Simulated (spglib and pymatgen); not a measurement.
Na5Cu3As4HO16 in P-1

Space group P-1 (No. 2); a = 5.3928 Å, b = 8.6579 Å, c = 9.4741 Å, α = 63.70°, β = 89.38°, γ = 74.24°

```json
[
 {"atom": "Na", "site": "2i", "symmetry": "1", "x": "0.3404", "y": "0.3566", "z": "0.6368"},
 {"atom": "Na", "site": "2i", "symmetry": "1", "x": "0.2970", "y": "0.4518", "z": "0.2641"},
 {"atom": "Na", "site": "1a", "symmetry": "-1", "x": "0.0000", "y": "0.0000", "z": "0.0000"},
 {"atom": "Cu", "site": "2i", "symmetry": "1", "x": "0.8327", "y": "0.2530", "z": "0.2063"},
 {"atom": "Cu", "site": "1f", "symmetry": "-1", "x": "0.5000", "y": "0.0000", "z": "0.5000"},
 {"atom": "H", "site": "1d", "symmetry": "-1", "x": "0.5000", "y": "0.0000", "z": "0.0000"},
 {"atom": "As", "site": "2i", "symmetry": "1", "x": "0.7398", "y": "0.6891", "z": "0.0209"},
 {"atom": "As", "site": "2i", "symmetry": "1", "x": "0.0648", "y": "0.8242", "z": "0.4260"},
 {"atom": "O", "site": "2i", "symmetry": "1", "x": "0.0691", "y": "0.6688", "z": "0.0105"},
 {"atom": "O", "site": "2i", "symmetry": "1", "x": "0.2288", "y": "0.1997", "z": "0.5023"},
 {"atom": "O", "site": "2i", "symmetry": "1", "x": "0.7233", "y": "0.4972", "z": "0.1905"},
 {"atom": "O", "site": "2i", "symmetry": "1", "x": "0.4252", "y": "0.2577", "z": "0.1521"},
 {"atom": "O", "site": "2i", "symmetry": "1", "x": "0.0246", "y": "0.0089", "z": "0.2447"},
 {"atom": "O", "site": "2i", "symmetry": "1", "x": "0.2142", "y": "0.6357", "z": "0.4056"},
 {"atom": "O", "site": "2i", "symmetry": "1", "x": "0.7379", "y": "0.1613", "z": "0.4342"},
 {"atom": "O", "site": "2i", "symmetry": "1", "x": "0.3696", "y": "0.1507", "z": "0.9093"}
]
```

Task: List all atoms of the conventional cell.

Result: 29 atoms, in fractional coordinates:

| atom | x | y | z |
|---|---|---|---|
| Na | 0.3404 | 0.3566 | 0.6368 |
| Na | 0.6596 | 0.6434 | 0.3632 |
| Na | 0.2970 | 0.4518 | 0.2641 |
| Na | 0.7030 | 0.5482 | 0.7359 |
| Na | 0.0000 | 0.0000 | 0.0000 |
| Cu | 0.1673 | 0.7470 | 0.7937 |
| Cu | 0.8327 | 0.2530 | 0.2063 |
| Cu | 0.5000 | 0.0000 | 0.5000 |
| H | 0.5000 | 0.0000 | 0.0000 |
| As | 0.2602 | 0.3109 | 0.9791 |
| As | 0.7398 | 0.6891 | 0.0209 |
| As | 0.0648 | 0.8242 | 0.4260 |
| As | 0.9352 | 0.1758 | 0.5740 |
| O | 0.0691 | 0.6688 | 0.0105 |
| O | 0.9309 | 0.3312 | 0.9895 |
| O | 0.2288 | 0.1997 | 0.5023 |
| O | 0.7712 | 0.8003 | 0.4977 |
| O | 0.2767 | 0.5028 | 0.8095 |
| O | 0.7233 | 0.4972 | 0.1905 |
| O | 0.4252 | 0.2577 | 0.1521 |
| O | 0.5748 | 0.7423 | 0.8479 |
| O | 0.0246 | 0.0089 | 0.2447 |
| O | 0.9754 | 0.9911 | 0.7553 |
| O | 0.2142 | 0.6357 | 0.4056 |
| O | 0.7858 | 0.3643 | 0.5944 |
| O | 0.2621 | 0.8387 | 0.5658 |
| O | 0.7379 | 0.1613 | 0.4342 |
| O | 0.3696 | 0.1507 | 0.9093 |
| O | 0.6304 | 0.8493 | 0.0907 |

Coordinates from mp-1210224 of the Materials Project (computed, not measured). Worked out with spglib and pymatgen to 0.01 Å.
